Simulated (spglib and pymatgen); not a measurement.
Space group P6₃/mcm (No. 193); a = 9.675 Å, b = 9.675 Å, c = 7.178 Å, α = 90.00°, β = 90.00°, γ = 120.00°

```json
[
 {"atom": "La", "site": "6g", "symmetry": "m2m", "x": "0.2306", "y": "0.2306", "z": "0.2500"},
 {"atom": "La", "site": "4d", "symmetry": "3.2", "x": "0.3333", "y": "0.6667", "z": "0.0000"},
 {"atom": "Fe", "site": "2b", "symmetry": "-3.m", "x": "0.0000", "y": "0.0000", "z": "0.0000"},
 {"atom": "Pb", "site": "6g", "symmetry": "m2m", "x": "0.5977", "y": "0.5977", "z": "0.2500"}
]
```

Which lines does a powder of this crystal give with Co Kα radiation (λ = 1.79026 Å)?

Simulated powder pattern, Co Kα, λ = 1.79026 Å (kinematic, ideal powder, no thermal factors, no anomalous dispersion; the 30 strongest lines at most, above 1 %, up to 2θ = 90°):

```json
[
 {"2θ (°)": "25.79", "d (Å)": "4.011", "I/Imax (%)": "13", "hkl": "(1 1 -2 1)"},
 {"2θ (°)": "28.88", "d (Å)": "3.589", "I/Imax (%)": "22", "hkl": "(0002)"},
 {"2θ (°)": "32.84", "d (Å)": "3.167", "I/Imax (%)": "16", "hkl": "(2 1 -3 0)"},
 {"2θ (°)": "35.99", "d (Å)": "2.897", "I/Imax (%)": "100", "hkl": "(2 1 -3 1)"},
 {"2θ (°)": "36.19", "d (Å)": "2.882", "I/Imax (%)": "74", "hkl": "(1 1 -2 2)"},
 {"2θ (°)": "37.39", "d (Å)": "2.793", "I/Imax (%)": "33", "hkl": "(3 0 -3 0)"},
 {"2θ (°)": "38.35", "d (Å)": "2.726", "I/Imax (%)": "11", "hkl": "(2 0 -2 2)"},
 {"2θ (°)": "45.31", "d (Å)": "2.324", "I/Imax (%)": "5.7", "hkl": "(3 1 -4 0)"},
 {"2θ (°)": "45.98", "d (Å)": "2.292", "I/Imax (%)": "12", "hkl": "(2 2 -4 1)"},
 {"2θ (°)": "47.77", "d (Å)": "2.211", "I/Imax (%)": "21", "hkl": "(3 1 -4 1)"},
 {"2θ (°)": "53.01", "d (Å)": "2.006", "I/Imax (%)": "13", "hkl": "(2 2 -4 2)"},
 {"2θ (°)": "55.92", "d (Å)": "1.909", "I/Imax (%)": "29", "hkl": "(2 1 -3 3)"},
 {"2θ (°)": "58.63", "d (Å)": "1.828", "I/Imax (%)": "6.7", "hkl": "(4 1 -5 0)"},
 {"2θ (°)": "59.31", "d (Å)": "1.809", "I/Imax (%)": "4.2", "hkl": "(4 0 -4 2)"},
 {"2θ (°)": "59.84", "d (Å)": "1.795", "I/Imax (%)": "11", "hkl": "(0004)"},
 {"2θ (°)": "63.50", "d (Å)": "1.701", "I/Imax (%)": "4.8", "hkl": "(2 2 -4 3)"},
 {"2θ (°)": "63.78", "d (Å)": "1.694", "I/Imax (%)": "6.0", "hkl": "(3 2 -5 2)"},
 {"2θ (°)": "64.58", "d (Å)": "1.676", "I/Imax (%)": "11", "hkl": "(5 0 -5 0)"},
 {"2θ (°)": "64.95", "d (Å)": "1.667", "I/Imax (%)": "8.8", "hkl": "(3 1 -4 3)"},
 {"2θ (°)": "68.85", "d (Å)": "1.583", "I/Imax (%)": "5.3", "hkl": "(4 2 -6 0)"},
 {"2θ (°)": "69.36", "d (Å)": "1.573", "I/Imax (%)": "9.9", "hkl": "(3 3 -6 1)"},
 {"2θ (°)": "70.75", "d (Å)": "1.546", "I/Imax (%)": "4.8", "hkl": "(4 2 -6 1)"},
 {"2θ (°)": "72.25", "d (Å)": "1.518", "I/Imax (%)": "22", "hkl": "(5 0 -5 2)"},
 {"2θ (°)": "72.73", "d (Å)": "1.510", "I/Imax (%)": "10", "hkl": "(3 0 -3 4)"},
 {"2θ (°)": "74.97", "d (Å)": "1.471", "I/Imax (%)": "6.8", "hkl": "(3 3 -6 2)"},
 {"2θ (°)": "82.86", "d (Å)": "1.353", "I/Imax (%)": "4.1", "hkl": "(4 3 -7 1)"},
 {"2θ (°)": "83.70", "d (Å)": "1.342", "I/Imax (%)": "4.4", "hkl": "(5 2 -7 0)"},
 {"2θ (°)": "84.05", "d (Å)": "1.337", "I/Imax (%)": "6.2", "hkl": "(3 3 -6 3)"},
 {"2θ (°)": "86.41", "d (Å)": "1.308", "I/Imax (%)": "9.4", "hkl": "(2 1 -3 5)"},
 {"2θ (°)": "88.68", "d (Å)": "1.281", "I/Imax (%)": "4.5", "hkl": "(4 1 -5 4)"}
]
```

The structure is the DFT-relaxed one (GGA, GGA+U or r2SCAN) of Materials Project entry mp-1188583. Analysis: spglib and pymatgen, 0.01 Å.
